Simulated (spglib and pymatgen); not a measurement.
A powder of Lu4CdNi is cubic.

Simulated powder pattern, Cu Kα, λ = 1.54184 Å (kinematic, ideal powder, no thermal factors, no anomalous dispersion; the 18 strongest lines at most, above 1 %, up to 2θ = 90°):

| 2θ (°) | I/Imax (%) |
|---|---|
| 27.20 | 2.7 |
| 29.69 | 37 |
| 33.48 | 60 |
| 35.57 | 100 |
| 38.85 | 27 |
| 40.70 | 4.5 |
| 45.35 | 2.6 |
| 49.65 | 6.6 |
| 53.69 | 8.1 |
| 57.53 | 15 |
| 59.84 | 54 |
| 61.21 | 13 |
| 68.22 | 3.0 |
| 71.59 | 16 |
| 73.67 | 8.3 |
| 74.90 | 7.7 |
| 87.75 | 6.3 |
| 89.73 | 10 |

**Question.** What lattice and cell parameters give these lines?

**Answer.** Centring F, a = 13.1139 Å, b = 13.1139 Å, c = 13.1139 Å, α = 90.00°, β = 90.00°, γ = 90.00°. Lines: 27.20° (400), 29.69° (331), 33.48° (422), 35.57° (511)+(333), 38.85° (440), 40.70° (531), 45.35° (533), 49.65° (551)+(711), 53.69° (731)+(553), 57.53° (733), 59.84° (660)+(822), 61.21° (555)+(751), 68.22° (931), 71.59° (933)+(755), 73.67° (10 2 0)+(862), 74.90° (951)+(773), 87.75° (973)+(11 3 3), 89.73° (884)+(12 0 0). The structure behind the pattern has space group F-43m (No. 216); the lines alone need not fix it.

Coordinates from mp-1210662 of the Materials Project (computed, not measured). Worked out with spglib and pymatgen to 0.01 Å.
